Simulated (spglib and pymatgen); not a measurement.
Space group Cc (No. 9); a = 7.227 Å, b = 12.581 Å, c = 7.246 Å, α = γ = 90.00°, β = 109.02°

```csv
atom,site,symmetry,x,y,z
Si,4a,1,0.0987,0.4163,0.0140
Cu,4a,1,0.0776,0.0861,0.9956
Cu,4a,1,0.0894,0.2506,0.4976
Te,4a,1,0.4579,0.0853,0.1287
Te,4a,1,0.4670,0.4165,0.1215
Te,4a,1,0.4624,0.2465,0.6261
```

Do the factor-group analysis of the Γ-point phonons.

Point group m, 12 atoms in the primitive cell, 36 modes. Γ = 18A' + 18A''. Acoustic: 2A' + A''. IR active: 16A' + 17A''. Raman active: 16A' + 17A''. Silent: none. (Labels as in phonopy's character tables, standard setting.)

Coordinates from mp-675120 of the Materials Project (computed, not measured). By spglib and pymatgen, symprec 0.01 Å.
